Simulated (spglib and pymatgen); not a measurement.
**V$_{3}$Zn$_{2}$N in P4₁32**

Space group P4₁32 (No. 213); a = 6.5781 Å, b = 6.5781 Å, c = 6.5781 Å, α = 90.00°, β = 90.00°, γ = 90.00°

```tsv
atom	site	symmetry	x	y	z
V	12d	..2	0.1250	0.2129	0.4629
Zn	8c	.3.	0.0726	0.0726	0.0726
N	4a	.32	0.3750	0.3750	0.3750
```

In the conventional cell, repeated periodically, the V atom at (0.1250, 0.2129, 0.4629) of the first cell is removed; no atom relaxes.

Q: Give the symmetry of the changed crystal and its independent sites.

A: Monoclinic, point group 2 (order 2, from 24), Pearson symbol mS46. (No energy is implied.) Sites in one of the equivalent settings:

Space group C2 (No. 5); a = b = 9.303 Å, c = 6.578 Å, α = β = γ = 90.00°

```json
[
 {"atom": "V", "site": "4c", "symmetry": "1", "x": "0.0810", "y": "0.0440", "z": "0.3379"},
 {"atom": "V", "site": "4c", "symmetry": "1", "x": "0.0810", "y": "0.4560", "z": "0.1621"},
 {"atom": "V", "site": "4c", "symmetry": "1", "x": "0.2940", "y": "0.3310", "z": "0.4121"},
 {"atom": "V", "site": "4c", "symmetry": "1", "x": "0.2940", "y": "0.1690", "z": "0.0879"},
 {"atom": "V", "site": "4c", "symmetry": "1", "x": "0.5371", "y": "0.2500", "z": "0.2500"},
 {"atom": "V", "site": "2b", "symmetry": "2", "x": "0.5000", "y": "0.7871", "z": "0.5000"},
 {"atom": "Zn", "site": "4c", "symmetry": "1", "x": "0.1250", "y": "0.9476", "z": "0.9476"},
 {"atom": "Zn", "site": "4c", "symmetry": "1", "x": "0.3024", "y": "0.6250", "z": "0.3024"},
 {"atom": "Zn", "site": "4c", "symmetry": "1", "x": "0.1976", "y": "0.3750", "z": "0.8024"},
 {"atom": "Zn", "site": "4c", "symmetry": "1", "x": "0.1250", "y": "0.5524", "z": "0.5524"},
 {"atom": "N", "site": "4c", "symmetry": "1", "x": "0.1250", "y": "0.2500", "z": "0.2500"},
 {"atom": "N", "site": "2a", "symmetry": "2", "x": "0.0000", "y": "0.6250", "z": "0.0000"},
 {"atom": "N", "site": "2b", "symmetry": "2", "x": "0.5000", "y": "0.3750", "z": "0.5000"}
]
```

Coordinates from mp-1191068 of the Materials Project (computed, not measured). Analysis: spglib and pymatgen, 0.01 Å.
